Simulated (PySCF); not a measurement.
Gas-phase reaction: 2 InBr + Cl₂ ⇌ 2 InCl + Br₂

Computed with PySCF and rigid-rotor harmonic-oscillator thermochemistry at 1 bar. † marks an energy on the PBE0/def2-TZVP geometry and frequencies; other levels use their own. MP2 freezes the core. All species are closed-shell singlets. B3LYP is the form with VWN-RPA correlation. In: scalar-relativistic def2 core potential, no spin-orbit coupling. Br: all electrons, no relativistic terms. MP2 isn't extrapolated to the basis-set limit.

r2SCAN/def2-TZVP† gives ΔH°(298 K) = -48 kJ.

### Question
What do PBE0/def2-TZVP, B3LYP/def2-TZVP†, MP2/def2-SVP† give?

### Answer
PBE0/def2-TZVP: -44 kJ; B3LYP/def2-TZVP†: -49 kJ; MP2/def2-SVP†: -44 kJ. For scale, ΔH°(298 K) is -48 kJ at this level, -48 kJ at ωB97M-V/def2-TZVP†, and runs from -59 to -30 kJ over the 18 levels computed.
